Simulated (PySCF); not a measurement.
A series of substituents X on one scaffold: benzene 1,4. All species are isolated molecules in the gas phase. One relaxed conformer stands for each flexible species; it need not be the lowest. Strings in code marks are SMILES.

The brightest of the four lowest singlets (TDA) from two functionals at the same geometries (B3LYP-D3(BJ)/def2-SVP), both in PySCF: PBE-D3(BJ)/def2-SVP and B3LYP-D3(BJ)/def2-SVP. B3LYP has the VWN-RPA correlation part, as in Gaussian. Excitations are Tamm–Dancoff values on a coarser integration grid. The basis has no diffuse functions, so Rydberg states are missing or too high.

```csv
species,B3LYP-D3(BJ)/def2-SVP (eV)
X = ethynyl (`C(#C)c1ccc(cc1)C#C`),4.83
X = trifluoromethyl,6.29
"X = hydroxy (`c1(ccc(cc1)O)O` (H–O–C–C torsion 0°, C–C–O–H torsion -180°))",6.18
```

Question: What does PBE-D3(BJ)/def2-SVP give for each?

Answer: 
- X = ethynyl (`C(#C)c1ccc(cc1)C#C`): 4.63
- X = trifluoromethyl: 6.13
- X = hydroxy (`c1(ccc(cc1)O)O` (H–O–C–C torsion 0°, C–C–O–H torsion -180°)): 6.02
Over these rows, drawn at random from the members with no instability flagged (it was tested for open shells, ions and some series alone), PBE minus B3LYP-D3(BJ): mean -0.17 eV, from -0.20 eV to -0.15 eV.
